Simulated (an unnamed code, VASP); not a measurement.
# Ta2NOF (Ta2NOF MXene, 1 layer): VASP beside the unnamed code, part 2 of 2

One calculation is typed for both programs; each brings its own data sets. How far apart do they land? Of the first pair: The structure shown is the start of the unnamed-code relaxation below; VASP solves that cell, so the two are compared at the walk's first step.

VASP 6.6.1 and the unnamed code.

So far: Set-up; the unnamed code: relaxation, PBE.

### Step 3. VASP: single point, PBE, start cell, pair 1

Level of this step: PBE; plane waves and PAW (F, Ta_pv, N, O) (VASP).

The same cell, functional, mesh and smearing now go to VASP, with its own data sets.

Lines of VASP's logs that name or quote its potential files are left out.

File INCAR:

```
SYSTEM = Ta2NOF
PREC = Accurate
ENCUT = 520
EDIFF = 1E-06
NELM = 120
ISMEAR = -1
SIGMA = 0.05
LREAL = .FALSE.
ALGO = Normal
GGA = PE
NBANDS = 26
LASPH = .TRUE.
LORBIT = 11
LWAVE = .FALSE.
LCHARG = .FALSE.
ISIF = 2
LDIPOL = .TRUE.
IDIPOL = 3
DIPOL = 0.5 0.5 0.497
LVHAR = .TRUE.
GGA_COMPAT = .FALSE.
NELMDL = -8
KPAR = 2
```

File POSCAR:

```
Ta2NOF
1.0
    3.1545800000      0.0000000000      0.0000000000
   -1.5772900000      2.7319460000      0.0000000000
    0.0000000000      0.0000000000     21.7509640000
F Ta N O
1 2 1 1
Direct
    0.3333334553      0.6666669107      0.3907872773
    0.6666667277      0.3333334553      0.4388498367
    0.3333334553      0.6666669107      0.5533011318
    0.0000000000      0.0000000000      0.4960754843
    0.6666667277      0.3333334553      0.6092127227
```

File KPOINTS:

```
Automatic mesh
0
Gamma
12 12 1
0 0 0
```

Potentials, in the order of the species: F, Ta_pv, N and O (PBE family, release 64).

Launch:

```bash
mpirun -np 2 vasp_std
```

Numbers of over 12 decimals in the logs are rounded to 6 here.

Log:

```text
[banner, memory and clock lines left out]
running    2 mpi-ranks, on    1 nodes
 distrk:  each k-point on    1 cores,    2 groups
 distr:  one band on    1 cores,    1 groups

 POSCAR found type information on POSCAR F TaN O
 POSCAR found :  4 types and       5 ions
 LDA part: xc-table for (Slater+PW92), standard interpolation
 POSCAR, INCAR and KPOINTS ok, starting setup
 FFT: planning ... GRIDC
 FFT: planning ... GRID_SOFT
 FFT: planning ... GRID
 WAVECAR not read
 entering main loop
       N       E                     dE             d eps       ncg     rms          rms(c)
DAV:   1     0.354780882244E+03    0.35478E+03   -0.21367E+04  1156   0.131E+03
DAV:   2    -0.206919758860E+02   -0.37547E+03   -0.37082E+03  1242   0.344E+02
DAV:   3    -0.519795241226E+02   -0.31288E+02   -0.30933E+02  1182   0.989E+01
DAV:   4    -0.529514919129E+02   -0.97197E+00   -0.94631E+00  1350   0.164E+01
DAV:   5    -0.529730826757E+02   -0.21591E-01   -0.21548E-01  1280   0.227E+00
DAV:   6    -0.529737787091E+02   -0.69603E-03   -0.69488E-03  1360   0.399E-01
DAV:   7    -0.529738014221E+02   -0.22713E-04   -0.22691E-04  1304   0.686E-02
DAV:   8    -0.529738024137E+02   -0.99154E-06   -0.99024E-06  1176   0.140E-02    0.312E+01
DAV:   9    -0.479028447738E+02    0.50710E+01   -0.71735E+01  1218   0.490E+01    0.151E+01
DAV:  10    -0.525444264387E+02   -0.46416E+01   -0.10443E+02  1448   0.384E+01    0.128E+01
DAV:  11    -0.461668179012E+02    0.63776E+01   -0.61248E+01  1464   0.329E+01    0.668E+00
DAV:  12    -0.459944664989E+02    0.17235E+00   -0.81279E+00  1302   0.114E+01    0.279E+00
DAV:  13    -0.458222507331E+02    0.17222E+00   -0.70251E-01  1348   0.485E+00    0.110E+00
DAV:  14    -0.458017034334E+02    0.20547E-01   -0.25509E-01  1300   0.285E+00    0.559E-01
[...]
DAV:  20    -0.457973536189E+02   -0.81898E-04   -0.55350E-05  1194   0.354E-02    0.165E-02
DAV:  21    -0.457974064052E+02   -0.52786E-04   -0.45136E-05  1268   0.367E-02    0.650E-03
DAV:  22    -0.457974746709E+02   -0.68266E-04   -0.16703E-05  1134   0.203E-02    0.487E-03
DAV:  23    -0.457974943644E+02   -0.19693E-04   -0.48956E-06  1046   0.132E-02    0.120E-03
DAV:  24    -0.457975067439E+02   -0.12380E-04   -0.95186E-07   832   0.425E-03    0.996E-04
DAV:  25    -0.457975125846E+02   -0.58407E-05   -0.68640E-07   818   0.392E-03    0.558E-04
DAV:  26    -0.457975142145E+02   -0.16299E-05   -0.77946E-08   640   0.137E-03    0.456E-04
DAV:  27    -0.457975151678E+02   -0.95331E-06   -0.69663E-08   708   0.937E-04
   1 F= -.45797515E+02 E0= -.45786422E+02  d E =-.221855E-01
```

Parts of OUTCAR (step 3):

```text
ion  position               nearest neighbor table
   1  0.333  0.667  0.391-   2 2.10   2 2.10   2 2.10
   2  0.667  0.333  0.439-   1 2.10   1 2.10   1 2.10   4 2.21   4 2.21   4 2.21   3 3.08   3 3.08
                             3 3.08
   3  0.333  0.667  0.553-   5 2.19   5 2.19   5 2.19   4 2.21   4 2.21   4 2.21   2 3.08   2 3.08
                             2 3.08
   4  0.000  0.000  0.496-   2 2.21   3 2.21   3 2.21   2 2.21   2 2.21   3 2.21
   5  0.667  0.333  0.609-   3 2.19   3 2.19   3 2.19

  LATTYP: Found a hexagonal cell.
 ALAT       =     3.1545800000
 C/A-ratio  =     6.8950427632

 Subroutine GETGRP returns: Found  6 space group operations
 (whereof  6 operations were pure point group operations)

The static configuration has the point symmetry C_3v.

 Found     19 irreducible k-points:

   k-points           NKPTS =     19   k-points in BZ     NKDIM =     19   number of bands    NBANDS=     26

   dimension x,y,z NGX =    24 NGY =   24 NGZ =  162
   dimension x,y,z NGXF=    48 NGYF=   48 NGZF=  324

   ENCUT  =  520.0 eV  38.22 Ry    6.18 a.u.   5.87  5.87 40.44*2*pi/ulx,y,z

   NELECT =      40.0000    total number of electrons

 k-points in reciprocal lattice and weights: Automatic mesh
   0.00000000  0.00000000  0.00000000       0.007
   0.08333333 -0.00000000  0.00000000       0.042
   0.16666667  0.00000000  0.00000000       0.042
   0.25000000  0.00000000  0.00000000       0.042
   0.33333333 -0.00000000  0.00000000       0.042
   0.41666667 -0.00000000  0.00000000       0.042
   0.50000000  0.00000000  0.00000000       0.021
   0.08333333  0.08333333  0.00000000       0.042
   0.16666667  0.08333333  0.00000000       0.083
[...]
0.33333333  0.25000000  0.00000000       0.083
   0.33333333  0.33333333  0.00000000       0.014

 dipolmoment           0.000000      0.000000      0.157823 electrons x Angstroem

 average (electrostatic) potential at core
       1 -85.0356       2 -45.1956       3 -45.4601       4 -71.6702       5 -77.0372

 E-fermi :  -0.4610

 k-point     1 :       0.0000    0.0000    0.0000
  band No.  band energies     occupation
    ...
     18      -4.6856      2.00000
     19      -1.9414      2.00000
     20      -1.9414      2.00000
     21      -1.6097      2.00000
     22      -0.5929      1.86647
     23       0.2289      0.00000
     24       0.2289      0.00000
     25       0.5614      0.00000
     26       1.3650      0.00000

 k-point     2 :       0.0833   -0.0000    0.0000
  band No.  band energies     occupation
    ...
     18      -4.7683      2.00000
     19      -2.0908      2.00000
     20      -1.7374      2.00000
     21      -1.4808      2.00000
     22      -0.5597      1.75589
     23       0.3166      0.00000
     24       0.3397      0.00000
     25       0.6967      0.00000
     26       1.2969      0.00000

 k-point     3 :       0.1667    0.0000    0.0000
  band No.  band energies     occupation
    ...
     17      -4.9826      2.00000
     18      -4.7555      2.00000
     19      -2.5328      2.00000
     20      -1.2374      2.00000
     21      -1.1777      2.00000
     22      -0.3520      0.20302
     23       0.4112      0.00000
     24       0.6652      0.00000
     25       0.9064      0.00000
     26       1.6786      0.00000

  Total        1.0366667      1.0366664     -5.0642954      0.0000000     -0.0000000      0.0000000
  in kB        8.8604862      8.8604835    -43.2850024      0.0000000     -0.0000000      0.0000000
  external PRESSURE =      -8.5213442 kB  Pullay stress =       0.0000000 kB

  energy-cutoff  :      520.00
  volume of cell :      187.45
      direct lattice vectors                 reciprocal lattice vectors
     3.154580000  0.000000000  0.000000000     0.316999410  0.183019723  0.000000000
    -1.577290000  2.731946000  0.000000000     0.000000000  0.366039446  0.000000000
     0.000000000  0.000000000 21.750964000     0.000000000  0.000000000  0.045974974

 POSITION                                       TOTAL-FORCE (eV/Angst)
 -----------------------------------------------------------------------------------
     -0.00000      1.82130      8.50000         0.000000      0.000000     -3.924089
      1.57729      0.91065      9.54541        -0.000000     -0.000000      6.635641
     -0.00000      1.82130     12.03483        -0.000000     -0.000000     -0.077963
      0.00000      0.00000     10.79012        -0.000000     -0.000000     -0.353315
      1.57729      0.91065     13.25096        -0.000000     -0.000000     -2.280275
 -----------------------------------------------------------------------------------
    total drift:                               -0.000000     -0.001774      0.000363

  FREE ENERGIE OF THE ION-ELECTRON SYSTEM (eV)
  ---------------------------------------------------
  free  energy   TOTEN  =       -45.7975151678 eV

  energy  without entropy=      -45.7753297138  energy(sigma->0) =      -45.78642244

 vacuum level on the upper side and lower side of the slab         5.206         1.892

 total charge
# of ion       s       p       d       tot
------------------------------------------
    1        1.745   4.404   0.000   6.149
    2        0.249   6.168   2.509   8.926
    3        0.269   6.203   2.234   8.706
    4        1.229   2.507   0.000   3.736
    5        1.572   3.372   0.000   4.944
--------------------------------------------------
tot          5.064  22.654   4.744  32.461

[... 3 further parts left out ...]
```

### Step 4. Comparison

Known differences besides the potentials themselves: the data sets hold 44 valence electrons in the unnamed code (on its default PAW (the set named soft_2) files) and 40 in VASP; the cutoff is 420 eV in the unnamed code and 520 eV in VASP. Total energies have different zeros and are not compared.

Forces (eV/Å; atoms numbered as in POSCAR):

```csv
atom,"unnamed code x, y, z","VASP x, y, z"
F1,"0.000, 0.000, -3.866","0.000, 0.000, -3.924"
Ta2,"0.000, 0.000, 6.608","0.000, 0.000, 6.636"
Ta3,"0.000, 0.000, -0.082","0.000, 0.000, -0.078"
N4,"0.000, 0.000, -0.337","0.000, 0.000, -0.353"
O5,"0.000, 0.000, -2.322","0.000, 0.000, -2.280"
```

The forces differ by 20 meV/Å r.m.s., which is 1.0 % of the r.m.s. force of 2.078 eV/Å (both taken over all components). Where the cell holds vacuum, a pressure given here is an average over it and none of the material.

### Step 5. The unnamed code: relaxation, PBE

This run makes the geometry at which the two programs are then compared.

The structure compared here is the end of the unnamed-code relaxation.

This is the run of step 2 again, met here at its other cell.

### Step 6. VASP: single point, PBE, cell relaxed in part, pair 2

The same cell, functional, mesh and smearing now go to VASP, with its own data sets.

Changes to INCAR since step 3:

```diff
@@ -2,3 +2,3 @@
 PREC = Accurate
-ENCUT = 520
+ENCUT = 600
 EDIFF = 1E-06
@@ -18,3 +18,3 @@
 IDIPOL = 3
-DIPOL = 0.5 0.5 0.497
+DIPOL = 0.5 0.5 0.498
 LVHAR = .TRUE.
```

File POSCAR:

```
Ta2NOF
1.0
    3.1652328026      0.0000000000      0.0000000000
   -1.5826164013      2.7411720160      0.0000000000
    0.0000000000      0.0000000000     21.7509642334
F Ta N O
1 2 1 1
Direct
    0.3333333333      0.6666666667      0.3845751231
    0.6666666667      0.3333333333      0.4500216086
    0.3333333333      0.6666666667      0.5537294555
    0.0000000000      0.0000000000      0.4979297762
    0.6666666667      0.3333333333      0.6019704522
```

KPOINTS is that of step 3.

Launch:

```bash
mpirun -np 2 vasp_std
```

Log:

```text
[... set-up lines as in an earlier step ...]
 entering main loop
       N       E                     dE             d eps       ncg     rms          rms(c)
DAV:   1     0.382939040228E+03    0.38294E+03   -0.22722E+04  1140   0.147E+03
DAV:   2    -0.185500367245E+02   -0.40149E+03   -0.39517E+03  1220   0.363E+02
DAV:   3    -0.529780762985E+02   -0.34428E+02   -0.34134E+02  1208   0.105E+02
DAV:   4    -0.538552812741E+02   -0.87720E+00   -0.87040E+00  1344   0.172E+01
[...]
DAV:  27    -0.471772896888E+02   -0.21350E-05   -0.94348E-08   694   0.165E-03    0.210E-04
DAV:  28    -0.471772907078E+02   -0.10191E-05   -0.45699E-08   730   0.107E-03    0.275E-04
DAV:  29    -0.471772912595E+02   -0.55163E-06   -0.17251E-08   704   0.715E-04
   1 F= -.47177291E+02 E0= -.47172249E+02  d E =-.100843E-01
```

Parts of OUTCAR (step 6):

```text
  Total        0.2295942      0.2295942      0.0818916      0.0000000      0.0000000      0.0000000
  in kB        1.9491758      1.9491758      0.6952315      0.0000000      0.0000000      0.0000000
  external PRESSURE =       1.5311944 kB  Pullay stress =       0.0000000 kB

 POSITION                                       TOTAL-FORCE (eV/Angst)
 -----------------------------------------------------------------------------------
     -0.00000      1.82745      8.36488        -0.000000     -0.000000     -0.019271
      1.58262      0.91372      9.78840        -0.000000      0.000000     -0.038575
     -0.00000      1.82745     12.04415        -0.000000     -0.000000      0.020828
      0.00000      0.00000     10.83045         0.000000      0.000000     -0.005495
      1.58262      0.91372     13.09344         0.000000     -0.000000      0.042514
 -----------------------------------------------------------------------------------
    total drift:                                0.000000     -0.000000      0.000237

  FREE ENERGIE OF THE ION-ELECTRON SYSTEM (eV)
  ---------------------------------------------------
  free  energy   TOTEN  =       -47.1772912595 eV

  energy  without entropy=      -47.1672069422  energy(sigma->0) =      -47.17224910

[... 1 part as in an earlier step ...]

[... 2 further parts left out ...]
[key lines of the parts left out:]
E-fermi :  -1.0436
```

### Step 7. Side by side

What differs besides the data sets and the points named for the pairs above, as far as they apply: the data sets hold 44 valence electrons in the unnamed code (on its default PAW (the set named soft_2) files) and 40 in VASP; the cutoff is 420 eV in the unnamed code and 600 eV in VASP; the unnamed code's pressure holds a Pulay correction, VASP's none. Total energies have different zeros and are not compared.

Compared:

```csv
quantity,unnamed code,VASP,difference
pressure (GPa),0.02,0.15,-0.14
"work function, lower of the two faces (eV)",3.98,4.04,-0.06
"work function, higher of the two faces (eV)",5.03,5.07,-0.04
```

The largest component of a force difference here is 45 meV/Å. Where the cell holds vacuum, a pressure given here is an average over it and none of the material.

### Step 8. Other set-ups

Further runs change the set-up of one program: the unnamed code's method, potentials or start, or VASP's data sets, cutoff or form of LDA. The table gives the unnamed code less VASP for each quantity, since a change that brings one quantity closer may part another.

```csv
run,r.m.s. force difference (meV/Å),pressure (GPa),"work function, lower of the two faces (eV)","work function, higher of the two faces (eV)"
as above,17,-0.14,-0.055,-0.042
"VASP with the data sets F, Ta_sv_GW, N and O",11,0.022,-0.051,-0.032
```

### Step 9. Results

| Property | Result |
| --- | --- |
| r.m.s. force difference (single point, PBE, start cell, pair 1) | 0.98 % of the r.m.s. force |
| r.m.s. force difference (single point, PBE, cell relaxed in part, pair 2) | 17 meV/Å |

In words: The r.m.s. force difference is 17 meV/Å (single point, PBE, cell relaxed in part, pair 2), beyond the 12 meV/Å picked in this series as the mark of a large difference. The data sets hold unlike numbers of valence electrons (44 in the unnamed code and 40 in VASP), so part of the differences may come from the potentials. Single point, PBE, cell relaxed in part, pair 2, VASP with the data sets F, Ta_sv_GW, N and O: r.m.s. force difference goes from 17 to 11 meV/Å; the difference in pressure goes from -0.14 to 0.022 GPa. Such differences can come from data sets, numerical settings and the points named under the comparisons, not from the functional's error against experiment.

[Lines on the potential files, build, host, timing and source positions are cut from VASP's logs without a mark.]

[Logs are printed without paths, hosts, clocks, repeated set-up lines and the standing remarks that a program may print on its own settings, such as how far it seeks lower states.]

[Hosts, paths, dates, database ids (printed as entryN), source tags and the programs' standing remarks are cut or masked in the printed files.]

[VASP runs that did not converge can be left out without a line of their own.]
